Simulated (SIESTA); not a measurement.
SIESTA 5.4.2, DFT, PBE, numerical atomic orbitals DZP, PseudoDojo PBE standard norm-conserving (rewritten from UPF to PSML): diamond-structure Si, atoms displaced (Si216), 216 atoms. Basis and mesh were picked for this test and aren't claimed converged.

```json
{
 "cell": "16.29, 16.29, 16.29 Å; 90, 90, 90°",
 "distance_to_the_nearest_atom": "2.23 to 2.36 Å",
 "task": "scf",
 "k mesh": "1×1×1",
 "PAO.BasisSize": "DZP",
 "PAO.EnergyShift": "0.01 Ry",
 "MeshCutoff": "300 Ry",
 "ElectronicTemperature": "300 K",
 "MaxSCFIterations": "200",
 "SCF.Mixer.Method": "Pulay",
 "SCF.Mixer.Weight": "0.25",
 "SCF.Mixer.History": "6",
 "SCF.DM.Tolerance": "0.0001",
 "BlockSize": "64",
 "SolutionMethod": "diagon (default)",
 "SCF.Mix": "Hamiltonian (default)",
 "SCF.H.Tolerance": "0.001 eV (default)",
 "SCF.Mixer.Variant": "stable (default)",
 "basis_orbitals": "2808",
 "electrons": "864"
}
```

Started as

```bash
OMP_NUM_THREADS=1 mpirun -np 48 siesta input.fdf
```

it stops before the first iteration:

```
* Orbital distribution balance (max,min):    64     0
Some processors are idle. Check PARALLEL_DIST
You have too many processors for the system size !!!
```

Q: Why does the program stop, and what runs instead?

A: One answer among several that fit: orbitals are dealt in blocks of BlockSize, and with these ranks and this block some ranks get none. With BlockSize = 59 by the program's choice (default) in place of BlockSize = 64 the job runs.
